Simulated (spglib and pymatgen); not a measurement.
Space group Cc (No. 9); a = 10.0412 Å, b = 15.6325 Å, c = 7.3190 Å, α = γ = 90.00°, β = 111.47°

```csv
atom,site,symmetry,x,y,z
Fe,4a,1,0.0245,0.4963,0.3770
Fe,4a,1,0.0170,0.1614,0.8375
Te,4a,1,0.4055,0.5043,0.1049
Te,4a,1,0.4078,0.1628,0.1350
Pb,4a,1,0.2360,0.0658,0.4923
Pb,4a,1,0.2823,0.6911,0.2613
Pb,4a,1,0.1255,0.3241,0.1859
O,4a,1,0.0925,0.6146,0.3073
O,4a,1,0.2165,0.2103,0.9825
O,4a,1,0.3316,0.3955,0.1575
O,4a,1,0.4116,0.5525,0.3641
O,4a,1,0.2198,0.4438,0.4891
O,4a,1,0.0065,0.2355,0.5889
O,4a,1,0.0012,0.4497,0.1081
O,4a,1,0.4980,0.6085,0.0798
O,4a,1,0.3260,0.0600,0.2077
O,4a,1,0.4177,0.1116,0.8982
O,4a,1,0.0904,0.0498,0.7526
O,4a,1,0.4088,0.2297,0.3671
```

Problem. Compute the powder pattern for Cu Kα1 radiation (λ = 1.54056 Å).

Solution. Simulated powder pattern, Cu Kα1, λ = 1.54056 Å (kinematic, ideal powder, no thermal factors, no anomalous dispersion; the 30 strongest lines at most, above 1 %, up to 2θ = 90°):

| 2θ (°) | d (Å) | I/Imax (%) | hkl |
|---|---|---|---|
| 19.49 | 4.551 | 64 | (130) |
| 21.44 | 4.140 | 20 | (-1 3 1) |
| 24.97 | 3.563 | 20 | (-1 1 2) |
| 25.38 | 3.506 | 23 | (131) |
| 27.35 | 3.258 | 91 | (-3 1 1) |
| 28.54 | 3.125 | 53 | (-2 2 2) |
| 28.57 | 3.122 | 44 | (022) |
| 29.15 | 3.061 | 88 | (221) |
| 29.21 | 3.055 | 17 | (310) |
| 29.58 | 3.017 | 54 | (-2 4 1) |
| 29.81 | 2.995 | 100 | (-1 3 2) |
| 30.12 | 2.965 | 41 | (150) |
| 31.45 | 2.842 | 22 | (-1 5 1) |
| 31.52 | 2.836 | 23 | (-3 1 2) |
| 31.58 | 2.831 | 23 | (112) |
| 33.49 | 2.674 | 32 | (330) |
| 35.41 | 2.533 | 15 | (241) |
| 39.87 | 2.259 | 24 | (331) |
| 42.79 | 2.112 | 22 | (-4 4 1) |
| 43.71 | 2.069 | 23 | (062) |
| 44.73 | 2.024 | 22 | (113) |
| 45.84 | 1.978 | 21 | (-4 2 3) |
| 49.07 | 1.855 | 17 | (-3 7 1) |
| 49.79 | 1.830 | 22 | (-2 0 4) |
| 50.59 | 1.803 | 17 | (280) |
| 51.94 | 1.759 | 26 | (530) |
| 52.08 | 1.755 | 19 | (-4 6 2) |
| 53.98 | 1.697 | 18 | (-1 3 4) |
| 56.23 | 1.634 | 18 | (243) |
| 58.80 | 1.569 | 20 | (-1 9 2) |

Structure: Materials Project mp-1225390, relaxed with DFT. Worked out with spglib and pymatgen to 0.01 Å.
